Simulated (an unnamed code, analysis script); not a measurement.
Records of electronic-structure calculations.

```
! title: Stoner picture of Cr (Chromium)
! method: PBE, PAW set soft_2; collinear runs at fixed total moment and in a field on the spins (and 4 further levels or steps)
! program: the unnamed code and analysis script 1
! settings of one run: cutoff 420 eV, 19×19×19 k-mesh, Fermi-Dirac occupations, smearing width 0.05 eV
! state of the free run: non-magnetic
! net moment of the free run: 0 μB
! energy of the free run from the state without spin: 0 meV a cell
! lowest of the fixed moments tried: M = 0 μB, 0 meV
! dM/dB between 0 and 300 T: 0.0475 μB a cell per 1000 T
CELL_PARAMETERS angstrom
-1.44195 1.44195 1.44195
1.44195 -1.44195 1.44195
1.44195 1.44195 -1.44195
ATOMIC_POSITIONS crystal
Cr 0.00000 0.00000 0.00000
```

Wall times in the study that this comes from, which may hold more runs than are used here (unnamed code, Cr, 1 atom, cutoff 420 eV), on shared hosts:

| run | level | k-mesh | hardware | runs | wall time |
| --- | --- | --- | --- | --- | --- |
| SCF (altered settings) | PBE | 19×19×19 | 2 threads of Arm Neoverse V2 | 1 | 0.71 s |
| SCF | PBE, spin-polarised | 16×16×16 | 1 thread of Arm Neoverse V2 | 1 | 3.5 s |
| SCF | PBE, spin-polarised | 19×19×19 | 2 threads of Arm Neoverse V2 | 1 | 2.2 s |
| SCF | PBE | 19×19×19 | 1 thread of Arm Neoverse V2 | 2 | 1.3 s each |
| SCF | PBE, spin-polarised | 19×19×19 | 1 thread of Arm Neoverse V2 | 13 | 3.5 to 4.8 s each |

[Logs and program files are shortened in this print: banners, set-up blocks, solver, clock and traceback lines can be left out without a mark of their own.]

[Logs are printed without paths, hosts, clocks, repeated set-up lines and the standing remarks that a program may print on its own settings, such as how far it seeks lower states.]

[Hosts, paths, dates, database ids (printed as entryN), source tags and the programs' standing remarks are cut or masked in the printed files.]
